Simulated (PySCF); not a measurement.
Gas-phase reaction: 2 SiF3OH + SiH3 ⇌ 3 SiHF2 + H2O2

Energies from PySCF (xtb for GFN2), thermal terms from the rigid-rotor harmonic-oscillator model, ideal gas at 1 bar. † marks an energy on the PBE0/def2-TZVP geometry and frequencies; other levels use their own. CCSD(T) freezes the core. 6-31G* has spherical d functions here. Open shells (unrestricted): SiH3 (multiplicity 2), SiHF2 (multiplicity 2); the rest are closed-shell singlets. GFN2 has no spin-polarisation term. B3LYP is the form with VWN-RPA correlation. SiF3OH, SiHF2: computed as isolated molecules; such fragments, hydroxides, amides, oligomers or adducts are transient or little studied in the gas. CCSD(T) isn't extrapolated to the basis-set limit. Warning, point group unlike the PBE0 one: H2O2 (GFN2-xTB).

```
level                ΔH°(298 K), kJ
-------------------  --------------
B3LYP/6-31G*                      …
CCSD(T)/def2-TZVPP†             998
GFN2-xTB                        840
HF/6-31G*                       949
HF/def2-TZVP†                     …
M06-2X/def2-TZVP†                 …
PBE/def2-TZVP†                  893
PBE0/def2-SVP†                  926
LDA/def2-TZVP†                    …
```

Question: Fill in the missing entries.

Answer: 
- B3LYP/6-31G*, ΔH°(298 K), kJ: 925
- HF/def2-TZVP†, ΔH°(298 K), kJ: 957
- M06-2X/def2-TZVP†, ΔH°(298 K), kJ: 997
- LDA/def2-TZVP†, ΔH°(298 K), kJ: 978
